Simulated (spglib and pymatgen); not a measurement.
Simulated powder pattern, Fe Kα, λ = 1.93735 Å (kinematic, ideal powder, no thermal factors, no anomalous dispersion; the 14 strongest lines at most, above 1 %, up to 2θ = 90°):

| 2θ (°) | I/Imax (%) |
|---|---|
| 13.65 | 59 |
| 22.32 | 22 |
| 23.56 | 19 |
| 28.24 | 41 |
| 30.71 | 18 |
| 34.47 | 52 |
| 40.53 | 100 |
| 43.22 | 20 |
| 44.65 | 43 |
| 45.54 | 15 |
| 48.21 | 18 |
| 58.41 | 15 |
| 72.86 | 15 |
| 80.49 | 18 |

### Question
To which candidate does the pattern belong?
(A) CaCuAsHO5, P2₁2₁2₁ (No. 19), a = 5.8876 Å, b = 7.4327 Å, c = 9.4926 Å, α = β = γ = 90.00°
(B) CaAl2Si2H4O10, Cmcm (No. 63), a = 5.8993 Å, b = 8.9012 Å, c = 13.2660 Å, α = β = γ = 90.00°
(C) CaCuSiH2O5, P2₁/c (No. 14), a = 5.0873 Å, b = 16.3015 Å, c = 5.3965 Å, α = γ = 90.00°, β = 102.92°
(D) CaAl2SiH4O8, I4₁/a, origin choice 1 (No. 88), a = b = 5.0085 Å, c = 23.4358 Å, α = β = γ = 90.00°

### Answer
C, CaCuSiH2O5, P2₁/c (No. 14), a = 5.0873 Å, b = 16.3015 Å, c = 5.3965 Å, α = γ = 90.00°, β = 102.92°

Other candidates: CaCuAsHO5, DFT-relaxed, Materials Project mp-510729; CaAl2Si2H4O10, DFT-relaxed, Materials Project mp-733653; CaAl2SiH4O8, DFT-relaxed, Materials Project mp-643941.

Structure: Materials Project mp-703515, relaxed with DFT. Worked out with spglib and pymatgen to 0.01 Å.
